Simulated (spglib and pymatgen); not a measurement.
Space group Cmcm (No. 63); a = 5.9501 Å, b = 13.8672 Å, c = 5.8233 Å, α = 90.00°, β = 90.00°, γ = 90.00°

```csv
atom,site,symmetry,x,y,z
Sr,4c,m2m,0.0000,0.0929,0.2500
Bi,4c,m2m,0.0000,0.4271,0.2500
I,4c,m2m,0.0000,0.2449,0.7500
O,8e,2..,0.2673,0.0000,0.0000
```

**Question.** Compute the powder pattern for Cu Kα radiation (λ = 1.54184 Å).

**Answer.** Simulated powder pattern, Cu Kα, λ = 1.54184 Å (kinematic, ideal powder, no thermal factors, no anomalous dispersion; the 30 strongest lines at most, above 1 %, up to 2θ = 90°):

| 2θ (°) | I/Imax (%) | hkl |
|---|---|---|
| 12.77 | 4.7 | (020) |
| 16.21 | 13 | (110) |
| 19.91 | 5.6 | (021) |
| 28.87 | 100 | (131) |
| 30.00 | 3.7 | (041) |
| 30.04 | 20 | (200) |
| 30.71 | 18 | (002) |
| 34.91 | 3.8 | (112) |
| 36.30 | 2.6 | (221) |
| 38.97 | 8.7 | (060) |
| 42.97 | 3.0 | (241) |
| 43.49 | 20 | (202) |
| 49.97 | 12 | (260) |
| 50.41 | 11 | (062) |
| 52.62 | 19 | (331) |
| 53.46 | 18 | (133) |
| 59.80 | 10 | (262) |
| 62.43 | 3.3 | (400) |
| 63.95 | 3.1 | (004) |
| 64.49 | 8.1 | (191) |
| 70.93 | 7.9 | (333) |
| 71.18 | 3.6 | (402) |
| 72.25 | 3.4 | (204) |
| 76.10 | 2.7 | (460) |
| 80.67 | 4.4 | (391) |
| 81.36 | 4.3 | (193) |
| 84.26 | 5.2 | (462) |
| 85.28 | 5.1 | (264) |
| 85.99 | 4.9 | (531) |
| 88.02 | 4.7 | (135) |

The structure is the DFT-relaxed one (GGA, GGA+U or r2SCAN) of Materials Project entry mp-552547. Analysis: spglib and pymatgen, 0.01 Å.
